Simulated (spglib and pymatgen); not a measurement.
Space group I4/mmm (No. 139); a = b = 3.834 Å, c = 8.585 Å, α = β = γ = 90.00°

| atom | site | symmetry | x | y | z |
|---|---|---|---|---|---|
| Al | 2b | 4/mmm | 0.0000 | 0.0000 | 0.5000 |
| Al | 4d | -4m2 | 0.0000 | 0.5000 | 0.2500 |
| Nb | 2a | 4/mmm | 0.0000 | 0.0000 | 0.0000 |

In the conventional cell, repeated periodically, the Nb atom at (0.0000, 0.0000, 0.0000) of the first cell is removed; no atom relaxes.

### Question
Which space group has the crystal after this change?

### Answer
Tetragonal, point group 4/mmm (order 16, from 16), Pearson symbol tP7. Sites in one of the equivalent settings:

Space group P4/mmm (No. 123); a = 3.8340 Å, b = 3.8340 Å, c = 8.5849 Å, α = 90.00°, β = 90.00°, γ = 90.00°

```csv
atom,site,symmetry,x,y,z
Al,1c,4/mmm,0.5000,0.5000,0.0000
Al,4i,2mm.,0.0000,0.5000,0.2500
Al,1b,4/mmm,0.0000,0.0000,0.5000
Nb,1d,4/mmm,0.5000,0.5000,0.5000
```

Structure: Materials Project mp-1842, relaxed with DFT. Analysis: spglib and pymatgen, 0.01 Å.
